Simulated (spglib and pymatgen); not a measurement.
This cell was written in a non-standard basis with a shifted origin.

```cif
data_H4O20Pr4S4
_chemical_formula_sum 'H4 O20 Pr4 S4'
_space_group_name_H-M_alt 'P 1'
_space_group_IT_number 1
_cell_length_a 4.55819
_cell_length_b 15.98868
_cell_length_c 6.95039
_cell_angle_alpha 106.002
_cell_angle_beta 106.196
_cell_angle_gamma 116.675
loop_
_space_group_symop_operation_xyz
  'x, y, z'
loop_
_atom_site_label
_atom_site_type_symbol
_atom_site_fract_x
_atom_site_fract_y
_atom_site_fract_z
_atom_site_occupancy
H1 H 0.52810 0.29837 0.14371 1
H2 H 0.63690 0.10277 0.44811 1
H3 H 0.48990 0.79837 0.21811 1
H4 H 0.59870 0.60277 0.52251 1
O1 O 0.69700 0.36557 0.28541 1
O2 O 0.42980 0.53557 0.38081 1
O3 O 0.45450 0.52007 0.85221 1
O4 O 0.00420 0.04527 0.20861 1
O5 O 0.67650 0.88107 0.71321 1
O6 O 0.86780 0.28537 0.60751 1
O7 O 0.12260 0.85587 0.45761 1
O8 O 0.45030 0.02007 0.95301 1
O9 O 0.96400 0.19507 0.26011 1
O10 O 0.12540 0.35587 0.01921 1
O11 O 0.09820 0.78537 0.72831 1
O12 O 0.00140 0.54527 0.64701 1
O13 O 0.48600 0.20607 0.77111 1
O14 O 0.16280 0.70607 0.40611 1
O15 O 0.67230 0.38107 0.81401 1
O16 O 0.02860 0.11577 0.93791 1
O17 O 0.53700 0.03557 0.45541 1
O18 O 0.25900 0.61577 0.05871 1
O19 O 0.64080 0.69507 0.89511 1
O20 O 0.58980 0.86557 0.21081 1
Pr1 Pr 0.05380 0.01607 0.59691 1
Pr2 Pr 0.29180 0.38507 0.46591 1
Pr3 Pr 0.07300 0.88507 0.06931 1
Pr4 Pr 0.83500 0.51607 0.20031 1
S1 S 0.87070 0.09567 0.09041 1
S2 S 0.33650 0.59567 0.86601 1
S3 S 0.79030 0.30547 0.80021 1
S4 S 0.25610 0.80547 0.57581 1
```

Reduce this cell to its standard setting and name the space group.

Monoclinic, point group 2/m, Pearson symbol mP32; the primitive cell holds 32 atoms. Sites, in one of the equivalent choices of origin:

Space group P2₁/c (No. 14); a = 4.558 Å, b = 12.632 Å, c = 7.170 Å, α = γ = 90.00°, β = 111.43°

```
atom  site  symmetry       x       y       z
----  ----  --------  ------  ------  ------
Pr      4e         1  0.6611  0.0655  0.3017
H       4e         1  0.3063  0.3478  0.0372
S       4e         1  0.0951  0.8549  0.1122
O       4e         1  0.1952  0.1652  0.0604
O       4e         1  0.3025  0.9305  0.0504
O       4e         1  0.2709  0.7555  0.1825
O       4e         1  0.0294  0.9053  0.2808
O       4e         1  0.2663  0.0850  0.4627
```

The structure is the DFT-relaxed one (GGA, GGA+U or r2SCAN) of Materials Project entry mp-1203810. Analysis: spglib and pymatgen, 0.01 Å.
